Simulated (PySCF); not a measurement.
Gas-phase reaction: B₂H₆ + 2 N ⇌ 2 HBNH + H₂

Energies from PySCF, thermal terms from the rigid-rotor harmonic-oscillator model, ideal gas at 1 bar. † marks an energy on the PBE0/def2-TZVP geometry and frequencies; other levels use their own. MP2 and CCSD(T) freeze the core. Open shells (unrestricted): N (multiplicity 4); the rest are closed-shell singlets. B3LYP is the form with VWN-RPA correlation. HBNH: computed as isolated molecules; such fragments, hydroxides, amides, oligomers or adducts are transient or little studied in the gas. MP2 isn't extrapolated to the basis-set limit; its ΔH°(298 K) is -841.9 kJ in def2-SVP and -885.1 kJ in def2-TZVPP. CCSD(T) isn't extrapolated to the basis-set limit; its ΔH°(298 K) is -788.1 kJ in def2-SVP and -821.7 kJ in def2-TZVPP. The harmonic model lacks anharmonicity and excited electronic states, which grow with temperature; levels with a mode under 35 cm⁻¹ are left out.

| level | ΔE electronic, kJ | ΔH°(298 K), kJ | ΔS°(298 K), J/K | ΔG°(1800 K), kJ |
|---|---|---|---|---|
| B3LYP/def2-TZVP† | -909 | -910 | 11 | -943 |
| BLYP/def2-TZVP† | -968 | -968 | 11 | -1002 |
| CCSD(T)/def2-SVP† | -787 | -788 | 11 | -821 |
| CCSD(T)/def2-TZVPP† | -821 | -822 | 11 | -855 |
| HF/def2-TZVP† | -392 | -393 | 11 | -426 |
| MP2/def2-SVP† | -841 | -842 | 11 | -875 |
| PBE/def2-SVP | -952 | -951 | 9 | -975 |
| PBE0/def2-QZVP† | -863 | -864 | 11 | -897 |
| r2SCAN/def2-TZVP† | -845 | -846 | 11 | -879 |
| LDA/def2-TZVP† | -1048 | -1049 | 11 | -1082 |
| ωB97M-V/def2-TZVP† | -891 | -892 | 11 | -925 |
ΔH° is lowest at LDA/def2-TZVP† and highest at HF/def2-TZVP†. No reference value is set beside these.
